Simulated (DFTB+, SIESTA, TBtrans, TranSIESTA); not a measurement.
# bicyclooctanedithiolate between two Au chains (relaxed at zero bias, lead layers held): electron transport

A study of how the conductance of bicyclooctanedithiolate between two Au chains (relaxed at zero bias, lead layers held) changes with the level of theory. The current runs along the third cell vector; the first and last atoms are layers of the leads.

Calculated with SIESTA 5.4.2, TranSIESTA 5.4.2, TBtrans 5.4.2, DFTB+ 25.1 and DFTB+ 25.1, with a numpy script; PBE, numerical atomic orbitals (DZP), PseudoDojo norm-conserving files converted to PSML; other levels are named step by step, in the first sound run; inputs show where later runs differ.

### Step 1. The starting structure

The cell holds 32 atoms: 10 Au, 2 S, 12 H and 8 C. Cell: a = 11.337 Å, b = 11.828 Å, c = 33.119 Å, α = 90.0°, β = 90.0°, γ = 90.0°. Regions: left electrode layer, 3 atoms (3 Au); scattering region, 26 atoms (4 Au, 2 S, 12 H and 8 C); right electrode layer, 3 atoms (3 Au). Vacuum lies along a and b. The structure's axis is c.

### Step 2. Relaxation with the leads held

The cell was put together by a script, and a conductance hangs on how the channel binds, so the channel relaxes first, in a cell of fixed length. The input lists the atoms that are held; the electrode layers are among them, since they must match the electrode run.

Input file RELAX.fdf:

```
SystemLabel RELAX
NumberOfAtoms 32
NumberOfSpecies 4
%block ChemicalSpeciesLabel
  1 79 Au
  2 16 S
  3 1 H
  4 6 C
%endblock ChemicalSpeciesLabel
LatticeConstant 1.0 Ang
%block LatticeVectors
  11.336540 0.000000 0.000000
  0.000000 11.828227 0.000000
  0.000000 0.000000 33.119292
%endblock LatticeVectors
AtomicCoordinatesFormat Ang
%block AtomicCoordinatesAndAtomicSpecies
  5.668270 5.914113 1.300000 1
  5.668270 5.914113 3.900000 1
  5.668270 5.914113 6.500000 1
  5.668270 5.914113 9.100000 1
  5.668270 5.914113 11.700000 1
  6.698150 5.008953 13.608542 2
  3.987031 4.773596 14.784286 3
  4.820304 3.250013 15.073461 3
  5.205033 7.008899 15.207164 3
  6.094175 5.011802 15.328820 4
  4.736682 4.287593 15.422267 4
  6.868776 7.008509 15.782675 3
  5.919992 6.458438 15.832499 4
  7.255876 3.251367 15.916955 3
  8.086534 4.776521 16.205915 3
  7.103685 4.288661 16.242850 4
  4.232843 4.288678 16.876440 4
  3.250000 4.776550 16.913376 3
  4.080640 3.251385 17.202334 3
  5.416563 6.458440 17.286797 4
  4.467785 7.008523 17.336624 3
  6.599847 4.287580 17.697024 4
  5.242361 5.011805 17.790473 4
  6.131528 7.008891 17.912134 3
  6.516211 3.250000 18.045828 3
  7.349503 4.773573 18.335007 3
  4.638385 5.008958 19.510750 2
  5.668270 5.914113 21.419292 1
  5.668270 5.914113 24.019292 1
  5.668270 5.914113 26.619292 1
  5.668270 5.914113 29.219292 1
  5.668270 5.914113 31.819292 1
%endblock AtomicCoordinatesAndAtomicSpecies
XC.Functional GGA
XC.Authors PBE
PAO.BasisSize DZP
PAO.EnergyShift 0.01 Ry
PAO.SplitNorm 0.15
Mesh.Cutoff 300 Ry
ElectronicTemperature 800 K
Spin non-polarized
MaxSCFIterations 100
SCF.MustConverge false
SCF.DM.Tolerance 0.0002
SCF.H.Tolerance 0.002 eV
SCF.Mixer.Method Pulay
SCF.Mixer.Weight 0.1
SCF.Mixer.History 10
WriteMullikenPop 1
%block kgrid.MonkhorstPack
  1 0 0 0.0
  0 1 0 0.0
  0 0 3 0.0
%endblock kgrid.MonkhorstPack
MD.TypeOfRun Broyden
MD.Steps 40
MD.MaxForceTol 0.05 eV/Ang
MD.MaxDispl 0.15 Ang
Geometry.Must.Converge false
WriteForces true
WriteMDXmol true
%block Geometry.Constraints
  atom [1 -- 3]
  atom [30 -- 32]
%endblock Geometry.Constraints
```

On the command line:

```
> OMP_NUM_THREADS=1 mpirun -n 2 siesta RELAX.fdf > relax.out
```

Log:

```text
[set-up: chosen lines alone; mixer, timer, moment and ruler lines and repeats of a warning are left out throughout]
                           *  WELCOME TO SIESTA  *
reinit: Reading from file RELAX.fdf
reinit: System Label: RELAX
Semicore shell(s) with  8 electrons included in the valence for Au
%block PAO.Basis                 # Define Basis set
# WARNING: This information might be incomplete!
Au                    5                    # Species label, number of l-shells
 n=5   0   1                         # n, l, Nzeta
   2.437
   1.000
 n=6   0   2                         # n, l, Nzeta
   6.130      4.444
   1.000      1.000
 n=5   1   1                         # n, l, Nzeta
   2.867
   1.000
 n=6   1   1                         # n, l, Nzeta
   6.130
   1.000
 n=5   2   2                         # n, l, Nzeta
   4.668      3.122
   1.000      1.000
S                     2                    # Species label, number of l-shells
 n=3   0   2                         # n, l, Nzeta
   4.449      3.085
   1.000      1.000
 n=3   1   2 P   1                   # n, l, Nzeta, Polarization, NzetaPol
   5.501      3.851
   1.000      1.000
H                     1                    # Species label, number of l-shells
 n=1   0   2 P   1                   # n, l, Nzeta, Polarization, NzetaPol
   5.233      3.529
   1.000      1.000
C                     2                    # Species label, number of l-shells
 n=2   0   2                         # n, l, Nzeta
   4.484      3.048
   1.000      1.000
 n=2   1   2 P   1                   # n, l, Nzeta, Polarization, NzetaPol
   5.436      3.692
   1.000      1.000
%endblock PAO.Basis
siesta: System type = chain
initatomlists: Number of atoms, orbitals, and projectors:     32   380   410
redata: Spin configuration                          = none
redata: Mesh Cutoff                                 =   300.0000 Ry
redata: Max. number of SCF Iter                     =      100
Total number of electrons:   246.000000
siesta: k-grid: Number of k-points = 2
  [ 1 -- 3 ]
  [ 30 -- 32 ]
                        Begin Broyden opt. move =      0
Attempting to read DM from file... Failed...
InitMesh: MESH = 120 x 128 x 360 = 5529600
InitMesh: Mesh cutoff (required, used) =   300.000   309.673 Ry
[...]
iscf     Eharris(eV)        E_KS(eV)     FreeEng(eV)     dDmax    Ef(eV) dHmax(eV)
   scf:    1   -42089.135708   -42286.627374   -42286.843256  2.877142 -1.422312 29.394106
   scf:    2   -42317.037377   -42333.876098   -42334.143923  0.752459 -2.803132 30.412402
   scf:    3   -42254.964393   -42340.883997   -42340.984961  0.571731 -3.391691 31.967468
   scf:    4   -42278.546993   -42362.124530   -42362.308278  0.985007 -4.337193 18.715783
   scf:    5   -42377.039292   -42383.515385   -42383.878363  0.788951 -4.434219  8.343434
   scf:    6   -42263.669208   -42347.254833   -42347.333921  1.095357 -4.522041 23.144345
   scf:    7   -42383.711539   -42367.669556   -42367.897619  0.432783 -4.930044 15.257843
   scf:    8   -42393.199260   -42387.010709   -42387.298197  0.521442 -5.226953  5.439959
   scf:    9   -42387.908937   -42387.477019   -42387.770350  0.023124 -5.232380  4.882331
   scf:   10   -42388.320826   -42387.916089   -42388.213846  0.027994 -5.230236  4.197321
   scf:   11   -42375.836467   -42385.626049   -42385.971181  0.366094 -5.038854  6.747035
   scf:   12   -42385.206168   -42385.422361   -42385.767198  0.018717 -5.038073  6.868695
[... 195 or more further cycles, with the geometry moves between them ...]
   scf:    5   -42388.600578   -42388.948766   -42389.236912  0.038183 -5.092315  3.016831
   scf:    6   -42389.958901   -42389.531016   -42389.832109  0.064340 -5.098659  1.804574
   scf:    7   -42389.696275   -42389.818561   -42390.134170  0.089231 -5.103302  0.434781
   scf:    8   -42389.789209   -42389.822225   -42390.133488  0.023427 -5.104393  0.342419
   scf:    9   -42389.829166   -42389.831842   -42390.144212  0.015932 -5.106503  0.051408
   scf:   10   -42389.827632   -42389.830229   -42390.142699  0.004633 -5.107350  0.134239
   scf:   11   -42389.830354   -42389.833140   -42390.143142  0.008268 -5.109327  0.142245
   scf:   12   -42389.831990   -42389.832603   -42390.142456  0.001150 -5.109273  0.171412
   scf:   13   -42389.831555   -42389.832914   -42390.144441  0.003965 -5.107718  0.013507
   scf:   14   -42389.832386   -42389.832671   -42390.144440  0.000630 -5.107527  0.015799
   scf:   15   -42389.833229   -42389.832960   -42390.144454  0.000644 -5.107918  0.003757
   scf:   16   -42389.832908   -42389.832935   -42390.144455  0.000157 -5.107918  0.001250
SCF Convergence by DM+H criterion
max |DM_out - DM_in|         :     0.0001569442
max |H_out - H_in|      (eV) :     0.0012501879
SCF cycle converged after 16 iterations
[...]
siesta: E_KS(eV) =           -42389.8329
[...]
Max    0.044371    constrained
[...]
outcoor: Relaxed atomic coordinates (Ang):
[...]
siesta: Final energy (eV):
siesta:  Band Struct. =   -7136.478439
siesta:       Kinetic =   12911.782229
siesta:       Hartree =   37514.614913
siesta:         Edftu =       0.000000
siesta:       Eso     =       0.000000
siesta:    Ext. field =       0.000000
siesta:         Exch. =   -7369.299015
siesta:         Corr. =    -466.074980
siesta:     Bulk bias =       0.000000
siesta:   Exch.-corr. =   -7835.373994
siesta:  Ion-electron =  -89177.797518
siesta:       Ion-ion =    4196.941436
siesta:       Ekinion =       0.000000
siesta: D3 dispersion =       0.000000
siesta:         Total =  -42389.832935
siesta:         Fermi =      -5.107918
siesta: Atomic forces (eV/Ang):
siesta:      1    0.010998    0.013668   -0.041666
siesta:      2    0.063755   -0.084670    0.055240
siesta:      3   -0.085140    0.054271    0.485709
siesta:      4   -0.010454   -0.025650   -0.025973
siesta:      5    0.044371   -0.037503    0.007764
siesta:      6   -0.002837    0.014700    0.006170
siesta:      7   -0.001472    0.005838    0.002926
siesta:      8   -0.005320    0.007454    0.000125
siesta:      9   -0.008466    0.007670    0.012539
siesta:     10    0.003116    0.000356    0.004255
siesta:     11   -0.005446    0.005031   -0.003256
siesta:     12    0.000713    0.014050    0.004405
siesta:     13   -0.007552    0.008620   -0.005126
siesta:     14   -0.003890   -0.000697    0.017686
siesta:     15   -0.001041    0.007185    0.013991
siesta:     16    0.003086    0.009543    0.007205
siesta:     17   -0.002891    0.009229   -0.008051
siesta:     18    0.000107    0.008267   -0.013629
siesta:     19    0.004061   -0.002303   -0.017248
siesta:     20    0.008250    0.010488    0.003527
siesta:     21   -0.002238    0.013782   -0.003928
siesta:     22    0.007044    0.004248    0.002246
siesta:     23   -0.001284    0.000699   -0.006499
siesta:     24    0.009374    0.007389   -0.011489
siesta:     25    0.003847    0.007162    0.001035
siesta:     26    0.001982    0.006668   -0.002230
siesta:     27   -0.000594    0.013320   -0.006518
siesta:     28   -0.042888   -0.036669   -0.006327
siesta:     29    0.010087   -0.026111    0.025238
siesta:     30    0.085351    0.054507   -0.484758
siesta:     31   -0.063733   -0.084608   -0.055227
siesta:     32   -0.011011    0.013677    0.041667
siesta: ----------------------------------------
siesta:    Tot   -0.000117   -0.000387   -0.000196
[...]
WARNING: BASIS_ENTHALPY and BASIS_HARRIS_ENTHALPY files are deprecated. They will be removed in future releases.
[...]
Mulliken Atomic Populations:
Atom #   charge [q] valence [e]  Species
     1     0.003990   18.996010  Au
     2    -0.032208   19.032208  Au
     3     0.004825   18.995175  Au
     4    -0.035248   19.035248  Au
     5     0.039073   18.960927  Au
     6    -0.104639    6.104639  S
     7    -0.181685    1.181685  H
     8    -0.180660    1.180660  H
     9    -0.183499    1.183499  H
    10     0.186345    3.813655  C
    11     0.345165    3.654835  C
    12    -0.182708    1.182708  H
    13     0.343404    3.656596  C
    14    -0.179376    1.179376  H
    15    -0.180426    1.180426  H
    16     0.337691    3.662309  C
    17     0.337692    3.662308  C
    18    -0.180422    1.180422  H
    19    -0.179381    1.179381  H
    20     0.343398    3.656602  C
    21    -0.182702    1.182702  H
    22     0.345162    3.654838  C
    23     0.186331    3.813669  C
    24    -0.183493    1.183493  H
    25    -0.180652    1.180652  H
    26    -0.181685    1.181685  H
    27    -0.104723    6.104723  S
    28     0.039067   18.960933  Au
    29    -0.035267   19.035267  Au
    30     0.004833   18.995167  Au
    31    -0.032201   19.032201  Au
    32     0.004000   18.996000  Au
--------------------
 Total    -0.000000
[...]
Job completed
Job completed
```

Elapsed: 31 min, on 2 MPI ranks of Intel Xeon Platinum 8175M at 2.50GHz (Skylake/Cascade Lake), shared host; peak memory 1.2 GiB.

Step by step (22 of 30):

```csv
step,energy less that of the first step (eV)
1,0.0000
2,-0.1823
4,-0.3674
5,-0.4033
8,-0.4887
9,-0.5043
10,-0.5109
12,-0.5269
13,-0.5357
14,-0.5390
16,-0.5182
18,-0.5190
20,-0.5341
21,-0.5475
22,-0.5959
24,-0.6118
25,-0.6533
26,-0.6988
29,-0.7080
30,-0.7228
32,-0.7314
33,-0.7386
```

The atoms that moved most (Å):

| atom | dx | dy | dz | length |
| --- | --- | --- | --- | --- |
| Au4 | 0.455 | -0.612 | -0.062 | 0.765 |
| Au29 | -0.455 | -0.612 | 0.062 | 0.765 |
| Au5 | 0.100 | -0.290 | -0.056 | 0.312 |
| Au28 | -0.100 | -0.290 | 0.057 | 0.312 |
| H18 | -0.004 | 0.076 | 0.121 | 0.143 |
| H15 | 0.004 | 0.076 | -0.121 | 0.143 |
| S6 | 0.131 | -0.008 | -0.022 | 0.133 |
| S27 | -0.131 | -0.007 | 0.022 | 0.133 |

Final coordinates:

```xyz
32
Lattice="11.3365 0.0000 0.0000 0.0000 11.8282 0.0000 0.0000 0.0000 33.1193" Properties=species:S:1:pos:R:3
Au    5.6683    5.9141    1.3000
Au    5.6683    5.9141    3.9000
Au    5.6683    5.9141    6.5000
Au    6.1229    5.3017    9.0384
Au    5.7680    5.6243   11.6436
S     6.8292    5.0013   13.5866
H     3.9425    4.8432   14.7710
H     4.8119    3.3025   15.0483
H     5.1647    7.0776   15.1605
C     6.0526    5.0844   15.2900
C     4.7019    4.3483   15.4242
H     6.8733    7.0696   15.6887
C     5.8991    6.5367   15.8056
H     7.2335    3.3081   15.8153
H     8.0907    4.8527   16.0847
C     7.0981    4.3514   16.1902
C     4.2383    4.3515   16.9293
H     3.2457    4.8527   17.0347
H     4.1027    3.3083   17.3042
C     5.4374    6.5366   17.3138
H     4.4634    7.0698   17.4306
C     6.6344    4.3483   17.6952
C     5.2838    5.0844   17.8296
H     6.1718    7.0776   17.9588
H     6.5247    3.3025   18.0710
H     7.3939    4.8431   18.3484
S     4.5075    5.0016   19.5329
Au    5.5685    5.6243   21.4758
Au    5.2137    5.3018   24.0811
Au    5.6683    5.9141   26.6193
Au    5.6683    5.9141   29.2193
Au    5.6683    5.9141   31.8193
```

This step gave:

- free energy: -42390.1445 eV
- Fermi energy: -5.108 eV
- orbitals: 380
- largest force component on a free atom: 0.04437 eV/Å
- geometry steps: 34

The path lists 30 of the run's 34 geometries, picked evenly, with step numbers rebuilt afterwards that can be off by one. From the first geometry to the last the energy changes by -0.757 eV.

### Step 3. One principal layer of the lead

This step: PBE, numerical atomic orbitals (DZP), PseudoDojo norm-conserving files converted to PSML; periodic bulk run (SIESTA 5.4.2).

System of this step: principal layer of the lead. The cell holds 3 atoms: 3 Au. Cell: a = 11.337 Å, b = 11.828 Å, c = 7.800 Å, α = 90.0°, β = 90.0°, γ = 90.0°. Vacuum lies along a and b. The structure's axis is c.

The half-infinite leads enter through self-energies, which come from the Hamiltonian of one bulk principal layer. This run also gives the lead's Fermi level, to which the junction is matched.

Input file ELEC.fdf:

```
SystemLabel ELEC
NumberOfAtoms 3
NumberOfSpecies 4
%block ChemicalSpeciesLabel
  1 79 Au
  2 16 S
  3 1 H
  4 6 C
%endblock ChemicalSpeciesLabel
LatticeConstant 1.0 Ang
%block LatticeVectors
  11.336540 0.000000 0.000000
  0.000000 11.828227 0.000000
  0.000000 0.000000 7.800000
%endblock LatticeVectors
AtomicCoordinatesFormat Ang
%block AtomicCoordinatesAndAtomicSpecies
  5.668270 5.914113 1.300000 1
  5.668270 5.914113 3.900000 1
  5.668270 5.914113 6.500000 1
%endblock AtomicCoordinatesAndAtomicSpecies
XC.Functional GGA
XC.Authors PBE
PAO.BasisSize DZP
PAO.EnergyShift 0.01 Ry
PAO.SplitNorm 0.15
Mesh.Cutoff 300 Ry
ElectronicTemperature 300 K
Spin non-polarized
MaxSCFIterations 200
SCF.MustConverge true
SCF.DM.Tolerance 0.0001
SCF.H.Tolerance 0.001 eV
SCF.Mixer.Method Pulay
SCF.Mixer.Weight 0.1
SCF.Mixer.History 10
WriteMullikenPop 1
%block kgrid.MonkhorstPack
  1 0 0 0.0
  0 1 0 0.0
  0 0 40 0.0
%endblock kgrid.MonkhorstPack
Diag.ParallelOverK true
TS.HS.Save true
TS.DE.Save true
```

On the command line:

```
> OMP_NUM_THREADS=1 mpirun -n 2 siesta ELEC.fdf > dzp.lead.out
```

Log:

```text
[set-up: chosen lines alone; mixer, timer, moment and ruler lines and repeats of a warning are left out throughout]
                           *  WELCOME TO SIESTA  *
reinit: Reading from file ELEC.fdf
reinit: System Label: ELEC
Semicore shell(s) with  8 electrons included in the valence for Au
%block PAO.Basis                 # Define Basis set
# WARNING: This information might be incomplete!
Au                    5                    # Species label, number of l-shells
 n=5   0   1                         # n, l, Nzeta
   2.437
   1.000
 n=6   0   2                         # n, l, Nzeta
   6.130      4.444
   1.000      1.000
 n=5   1   1                         # n, l, Nzeta
   2.867
   1.000
 n=6   1   1                         # n, l, Nzeta
   6.130
   1.000
 n=5   2   2                         # n, l, Nzeta
   4.668      3.122
   1.000      1.000
S                     2                    # Species label, number of l-shells
 n=3   0   2                         # n, l, Nzeta
   4.449      3.085
   1.000      1.000
 n=3   1   2 P   1                   # n, l, Nzeta, Polarization, NzetaPol
   5.501      3.851
   1.000      1.000
H                     1                    # Species label, number of l-shells
 n=1   0   2 P   1                   # n, l, Nzeta, Polarization, NzetaPol
   5.233      3.529
   1.000      1.000
C                     2                    # Species label, number of l-shells
 n=2   0   2                         # n, l, Nzeta
   4.484      3.048
   1.000      1.000
 n=2   1   2 P   1                   # n, l, Nzeta, Polarization, NzetaPol
   5.436      3.692
   1.000      1.000
%endblock PAO.Basis
siesta: System type = chain
initatomlists: Number of atoms, orbitals, and projectors:      3    57    75
redata: Spin configuration                          = none
redata: Mesh Cutoff                                 =   300.0000 Ry
redata: Max. number of SCF Iter                     =      200
Total number of electrons:    57.000000
siesta: k-grid: Number of k-points = 21
Attempting to read DM from file... Failed...
InitMesh: MESH = 120 x 128 x 90 = 1382400
InitMesh: Mesh cutoff (required, used) =   300.000   309.673 Ry
[...]
iscf     Eharris(eV)        E_KS(eV)     FreeEng(eV)     dDmax    Ef(eV) dHmax(eV)
   scf:    1   -12036.652001   -12069.793235   -12069.800742  2.848598 -1.172451 18.869630
   scf:    2   -12085.591122   -12078.173970   -12078.185404  0.502004 -2.392822 13.366108
   scf:    3   -12088.145784   -12086.633461   -12086.642067  1.531411 -5.422062  0.914700
   scf:    4   -12086.679897   -12086.686943   -12086.702812  0.134745 -5.188880  0.361331
   scf:    5   -12086.693343   -12086.691377   -12086.706754  0.034731 -5.305619  0.046293
   scf:    6   -12086.691329   -12086.691353   -12086.706755  0.000449 -5.308722  0.051868
   scf:    7   -12086.690936   -12086.691230   -12086.706922  0.008822 -5.297871  0.012863
   scf:    8   -12086.691312   -12086.691273   -12086.706930  0.001275 -5.300420  0.003279
mix: Pulay -- inversion failed, > SVD [rank/size] 4 / 7
   scf:    9   -12086.691282   -12086.691277   -12086.706931  0.000127 -5.300643  0.002195
   scf:   10   -12086.691279   -12086.691278   -12086.706931  0.000035 -5.300703  0.001933
   scf:   11   -12086.691280   -12086.691279   -12086.706931  0.000034 -5.300762  0.001677
   scf:   12   -12086.691286   -12086.691283   -12086.706931  0.000107 -5.300909  0.000882
   scf:   13   -12086.691289   -12086.691286   -12086.706931  0.000115 -5.301142  0.000010
   scf:   14   -12086.691286   -12086.691286   -12086.706931  0.000000 -5.301141  0.000007
SCF Convergence by DM+H criterion
max |DM_out - DM_in|         :     0.0000002743
max |H_out - H_in|      (eV) :     0.0000069513
SCF cycle converged after 14 iterations
[...]
siesta: E_KS(eV) =           -12086.6913
[...]
Max    0.000001    constrained
[...]
siesta: Final energy (eV):
siesta:  Band Struct. =   -1940.112545
siesta:       Kinetic =    3495.394316
siesta:       Hartree =   10013.655060
siesta:         Edftu =       0.000000
siesta:       Eso     =       0.000000
siesta:    Ext. field =       0.000000
siesta:         Exch. =   -2005.524986
siesta:         Corr. =    -120.420156
siesta:     Bulk bias =       0.000000
siesta:   Exch.-corr. =   -2125.945141
siesta:  Ion-electron =  -23938.055570
siesta:       Ion-ion =     468.260050
siesta:       Ekinion =       0.000000
siesta: D3 dispersion =       0.000000
siesta:         Total =  -12086.691286
siesta:         Fermi =      -5.301141
[...]
WARNING: BASIS_ENTHALPY and BASIS_HARRIS_ENTHALPY files are deprecated. They will be removed in future releases.
[...]
Mulliken Atomic Populations:
Atom #   charge [q] valence [e]  Species
     1    -0.000000   19.000000  Au
     2    -0.000000   19.000000  Au
     3     0.000000   19.000000  Au
--------------------
 Total    -0.000000
[...]
Job completed
Job completed
```

It took 15 s on 2 MPI ranks; peak memory 0.52 GiB.

Numbers from this step:

* free energy: -12086.7069 eV
* Fermi energy: -5.301 eV
* orbitals: 57
* largest coupling past the next principal layer: 0 eV

SIESTA lists orbital radii in bohr. The longest on the lead's atoms, 6.13 bohr, is 3.24 Å, so two such orbitals overlap up to 6.49 Å; the nearest atoms of layers two apart are 10.40 Å apart. The projectors of the pseudopotentials let the Hamiltonian reach a little farther than the overlap.

A principal layer may touch only the next one. The stored Hamiltonian has no element past the next layer.

[end of part 1 of 5]

[Logs are printed without paths, hosts, clocks, repeated set-up lines and the standing remarks that a program may print on its own settings, such as how far it seeks lower states.]

[Hosts, paths, dates, database ids (printed as entryN), source tags and the programs' standing remarks are cut or masked in the printed files.]

[The hand estimate by Mott's formula is printed only where it lies within 25 % of the full integral.]
